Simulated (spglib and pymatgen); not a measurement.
# CeYIn₆: a form to analyse

```
CELL_PARAMETERS angstrom
      4.68536     0.00000     0.00000
      0.00000     4.68536     0.00000
      0.00000     0.00000     9.24963
ATOMIC_POSITIONS crystal
  Ce 0.00000 0.00000 0.00000
  Y  0.00000 0.00000 0.50000
  In 0.50000 0.50000 0.00000
  In 0.50000 0.50000 0.50000
  In 0.50000 0.00000 0.25317
  In 0.50000 0.00000 0.74683
  In 0.00000 0.50000 0.25317
  In 0.00000 0.50000 0.74683
```

### Question
Give it as an XYZ file.

### Answer

```xyz
8
Lattice="4.6854 0.0000 0.0000 0.0000 4.6854 0.0000 0.0000 0.0000 9.2496" Properties=species:S:1:pos:R:3 pbc="T T T"
Ce     0.0000     0.0000     0.0000
Y      0.0000     0.0000     4.6248
In     2.3427     2.3427     0.0000
In     2.3427     2.3427     4.6248
In     2.3427     0.0000     2.3417
In     2.3427     0.0000     6.9079
In     0.0000     2.3427     2.3417
In     0.0000     2.3427     6.9079
```

Structure: Materials Project mp-1226769, relaxed with DFT. By spglib and pymatgen, symprec 0.01 Å.
